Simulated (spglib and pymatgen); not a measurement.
Cs₂Pt₃Se₄ in Fmmm

Space group Fmmm (No. 69); a = 6.691 Å, b = 11.435 Å, c = 14.129 Å, α = β = γ = 90.00°

```csv
atom,site,symmetry,x,y,z
Cs,8i,mm2,0.0000,0.0000,0.3537
Pt,8e,..2/m,0.2500,0.2500,0.0000
Pt,4a,mmm,0.0000,0.0000,0.0000
Se,16m,m..,0.0000,0.1677,0.1110
```

Task: Generate every atomic position in the conventional cell.

Result: 36 atoms, in fractional coordinates:

```json
[
 {"atom": "Cs", "x": "0.0000", "y": "0.0000", "z": "0.3537"},
 {"atom": "Cs", "x": "0.0000", "y": "0.0000", "z": "0.6463"},
 {"atom": "Cs", "x": "0.0000", "y": "0.5000", "z": "0.1463"},
 {"atom": "Cs", "x": "0.0000", "y": "0.5000", "z": "0.8537"},
 {"atom": "Cs", "x": "0.5000", "y": "0.0000", "z": "0.1463"},
 {"atom": "Cs", "x": "0.5000", "y": "0.0000", "z": "0.8537"},
 {"atom": "Cs", "x": "0.5000", "y": "0.5000", "z": "0.3537"},
 {"atom": "Cs", "x": "0.5000", "y": "0.5000", "z": "0.6463"},
 {"atom": "Pt", "x": "0.2500", "y": "0.2500", "z": "0.0000"},
 {"atom": "Pt", "x": "0.2500", "y": "0.2500", "z": "0.5000"},
 {"atom": "Pt", "x": "0.2500", "y": "0.7500", "z": "0.0000"},
 {"atom": "Pt", "x": "0.2500", "y": "0.7500", "z": "0.5000"},
 {"atom": "Pt", "x": "0.7500", "y": "0.2500", "z": "0.0000"},
 {"atom": "Pt", "x": "0.7500", "y": "0.2500", "z": "0.5000"},
 {"atom": "Pt", "x": "0.7500", "y": "0.7500", "z": "0.0000"},
 {"atom": "Pt", "x": "0.7500", "y": "0.7500", "z": "0.5000"},
 {"atom": "Pt", "x": "0.0000", "y": "0.0000", "z": "0.0000"},
 {"atom": "Pt", "x": "0.0000", "y": "0.5000", "z": "0.5000"},
 {"atom": "Pt", "x": "0.5000", "y": "0.0000", "z": "0.5000"},
 {"atom": "Pt", "x": "0.5000", "y": "0.5000", "z": "0.0000"},
 {"atom": "Se", "x": "0.0000", "y": "0.1677", "z": "0.1110"},
 {"atom": "Se", "x": "0.0000", "y": "0.1677", "z": "0.8890"},
 {"atom": "Se", "x": "0.0000", "y": "0.3323", "z": "0.3890"},
 {"atom": "Se", "x": "0.0000", "y": "0.3323", "z": "0.6110"},
 {"atom": "Se", "x": "0.0000", "y": "0.6677", "z": "0.3890"},
 {"atom": "Se", "x": "0.0000", "y": "0.6677", "z": "0.6110"},
 {"atom": "Se", "x": "0.0000", "y": "0.8323", "z": "0.1110"},
 {"atom": "Se", "x": "0.0000", "y": "0.8323", "z": "0.8890"},
 {"atom": "Se", "x": "0.5000", "y": "0.1677", "z": "0.3890"},
 {"atom": "Se", "x": "0.5000", "y": "0.1677", "z": "0.6110"},
 {"atom": "Se", "x": "0.5000", "y": "0.3323", "z": "0.1110"},
 {"atom": "Se", "x": "0.5000", "y": "0.3323", "z": "0.8890"},
 {"atom": "Se", "x": "0.5000", "y": "0.6677", "z": "0.1110"},
 {"atom": "Se", "x": "0.5000", "y": "0.6677", "z": "0.8890"},
 {"atom": "Se", "x": "0.5000", "y": "0.8323", "z": "0.3890"},
 {"atom": "Se", "x": "0.5000", "y": "0.8323", "z": "0.6110"}
]
```

Structure: Materials Project mp-14338, relaxed with DFT. By spglib and pymatgen, symprec 0.01 Å.
